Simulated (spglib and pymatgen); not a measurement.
Space group P-3m1 (No. 164); a = b = 4.083 Å, c = 6.679 Å, α = β = 90.00°, γ = 120.00°

| atom | site | symmetry | x | y | z |
|---|---|---|---|---|---|
| Mg | 1a | -3m. | 0.0000 | 0.0000 | 0.0000 |
| Al | 2d | 3m. | 0.6667 | 0.3333 | 0.3653 |
| Si | 2d | 3m. | 0.3333 | 0.6667 | 0.2437 |

In a 2×2×2 supercell of the conventional cell, repeated periodically, the Mg atom at (0.0000, 0.0000, 0.0000) of the first cell is removed; no atom relaxes.

Q: Which space group has the crystal after this change?

A: Trigonal, point group -3m (order 12, from 12), Pearson symbol hP39. Geometry alone; nothing is said of energy. Sites in one of the equivalent settings:

Space group P-3m1 (No. 164); a = b = 8.1668 Å, c = 13.3589 Å, α = β = 90.00°, γ = 120.00°

```json
[
 {"atom": "Mg", "site": "1b", "symmetry": "-3m.", "x": "0.0000", "y": "0.0000", "z": "0.5000"},
 {"atom": "Mg", "site": "3e", "symmetry": ".2/m.", "x": "0.0000", "y": "0.5000", "z": "0.0000"},
 {"atom": "Mg", "site": "3f", "symmetry": ".2/m.", "x": "0.5000", "y": "0.5000", "z": "0.5000"},
 {"atom": "Al", "site": "6i", "symmetry": ".m.", "x": "0.1667", "y": "0.3333", "z": "0.3174"},
 {"atom": "Al", "site": "6i", "symmetry": ".m.", "x": "0.3333", "y": "0.1667", "z": "0.1826"},
 {"atom": "Al", "site": "2d", "symmetry": "3m.", "x": "0.6667", "y": "0.3333", "z": "0.3174"},
 {"atom": "Al", "site": "2d", "symmetry": "3m.", "x": "0.3333", "y": "0.6667", "z": "0.1826"},
 {"atom": "Si", "site": "6i", "symmetry": ".m.", "x": "0.1667", "y": "0.3333", "z": "0.1218"},
 {"atom": "Si", "site": "6i", "symmetry": ".m.", "x": "0.3333", "y": "0.1667", "z": "0.3782"},
 {"atom": "Si", "site": "2d", "symmetry": "3m.", "x": "0.6667", "y": "0.3333", "z": "0.1218"},
 {"atom": "Si", "site": "2d", "symmetry": "3m.", "x": "0.3333", "y": "0.6667", "z": "0.3782"}
]
```

The structure is the DFT-relaxed one (GGA, GGA+U or r2SCAN) of Materials Project entry mp-3833. Worked out with spglib and pymatgen to 0.01 Å.
